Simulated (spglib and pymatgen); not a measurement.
This cell was written in a non-standard basis with a shifted origin.

```yaml
crystal:
  lattice:
    - [0.00000, -14.19535, 0.00000]
    - [0.00000, 0.00000, -4.27472]
    - [12.56740, 14.19535, 0.00000]
  atoms:
    - { symbol: As, position: [0.05314, 0.87198, 0.09456] }
    - { symbol: As, position: [0.00648, 0.87198, 0.25108] }
    - { symbol: As, position: [0.20966, 0.87198, 0.75108] }
    - { symbol: As, position: [0.28288, 0.87198, 0.00320] }
    - { symbol: As, position: [0.59322, 0.37198, 0.04068] }
    - { symbol: As, position: [0.62212, 0.87198, 0.84244] }
    - { symbol: As, position: [0.43750, 0.87198, 0.50320] }
    - { symbol: As, position: [0.77674, 0.87198, 0.34244] }
    - { symbol: As, position: [0.46640, 0.37198, 0.30496] }
    - { symbol: As, position: [0.84996, 0.87198, 0.59456] }
    - { symbol: As, position: [0.85750, 0.37198, 0.80496] }
    - { symbol: As, position: [0.20212, 0.37198, 0.54068] }
    - { symbol: Sn, position: [0.84791, 0.87198, 0.88684] }
    - { symbol: Sn, position: [0.63975, 0.87198, 0.38684] }
    - { symbol: Sn, position: [0.21171, 0.87198, 0.45880] }
    - { symbol: Sn, position: [0.41987, 0.87198, 0.95880] }
    - { symbol: Sr, position: [0.83138, 0.37198, 0.04244] }
    - { symbol: Sr, position: [0.52981, 0.37198, 0.17282] }
    - { symbol: Sr, position: [0.22824, 0.37198, 0.30320] }
    - { symbol: Sr, position: [0.89330, 0.37198, 0.29374] }
    - { symbol: Sr, position: [0.96748, 0.37198, 0.54244] }
    - { symbol: Sr, position: [0.52981, 0.37198, 0.67282] }
    - { symbol: Sr, position: [0.40816, 0.37198, 0.79374] }
    - { symbol: Sr, position: [0.65146, 0.37198, 0.55190] }
    - { symbol: Sr, position: [0.09214, 0.37198, 0.80320] }
    - { symbol: Sr, position: [0.16632, 0.37198, 0.05190] }
```

**Question.** What is the symmetry of this crystal? Give space group, standard cell and sites.

**Answer.** Orthorhombic, point group mmm, Pearson symbol oP26; the primitive cell holds 26 atoms. Sites, in one of the equivalent choices of origin:

Space group Pbam (No. 55); a = 12.567 Å, b = 14.195 Å, c = 4.275 Å, α = β = γ = 90.00°

```
atom  site  symmetry       x       y       z
----  ----  --------  ------  ------  ------
Sr      4g       ..m  0.1209  0.2426  0.0000
Sr      4g       ..m  0.3696  0.0680  0.0000
Sr      2a     ..2/m  0.0000  0.0000  0.0000
Sn      4h       ..m  0.2860  0.3959  0.5000
As      4h       ..m  0.0783  0.3984  0.5000
As      4h       ..m  0.1696  0.0773  0.5000
As      4g       ..m  0.3679  0.3044  0.0000
```

Coordinates from mp-1194401 of the Materials Project (computed, not measured). Worked out with spglib and pymatgen to 0.01 Å.
